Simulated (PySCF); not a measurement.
Gas-phase reaction: 2 HPO3 → P2 + H2 + 6 O

Method: PySCF energies plus ideal-gas RRHO corrections (1 bar). † marks an energy on the PBE0/def2-TZVP geometry and frequencies; other levels use their own. MP2 freezes the core. 6-31G* has spherical d functions here. Open shells (unrestricted): O (multiplicity 3, electronic degeneracy 9); the rest are closed-shell singlets. Spin-orbit splitting is ignored; it lowers the true energy and changes the entropy of O. HPO3: computed as isolated molecules; such fragments, hydroxides, amides, oligomers or adducts are transient or little studied in the gas. MP2 isn't extrapolated to the basis-set limit; its ΔH°(298 K) is 2752.3 kJ in def2-SVP and 3154.3 kJ in def2-TZVPP. The harmonic model lacks anharmonicity and excited electronic states, which grow with temperature; levels with a mode under 35 cm⁻¹ are left out. Internal rotation in HPO3 is treated as a harmonic vibration of one conformer, which makes the entropy rough.

ΔH° and ΔS° at 298 K: HF/6-31G* 1474 kJ, 764 J/K; HF/def2-TZVP† 1723 kJ, 760 J/K; M06-2X/def2-TZVP† 3022 kJ, 760 J/K; MP2/def2-SVP† 2752 kJ, 760 J/K; ωB97M-V/def2-TZVP† 3039 kJ, 760 J/K.

Problem. With the heat capacities included, give log10 K (1 bar) at 600, 1000, 1400, 1600, 2500 K from HF/6-31G*, HF/def2-TZVP†, M06-2X/def2-TZVP†, MP2/def2-SVP†, ωB97M-V/def2-TZVP†.

Solution. 
| T (K) | HF/6-31G* | HF/def2-TZVP† | M06-2X/def2-TZVP† | MP2/def2-SVP† | ωB97M-V/def2-TZVP† |
|---|---|---|---|---|---|
| 600 | -87.9 | -109.7 | -222.9 | -199.4 | -224.3 |
| 1000 | -35.9 | -49.2 | -117.1 | -103.0 | -117.9 |
| 1400 | -13.6 | -23.2 | -71.7 | -61.6 | -72.3 |
| 1600 | -6.6 | -15.1 | -57.5 | -48.7 | -58.1 |
| 2500 | 11.0 | 5.3 | -21.8 | -16.2 | -22.2 |
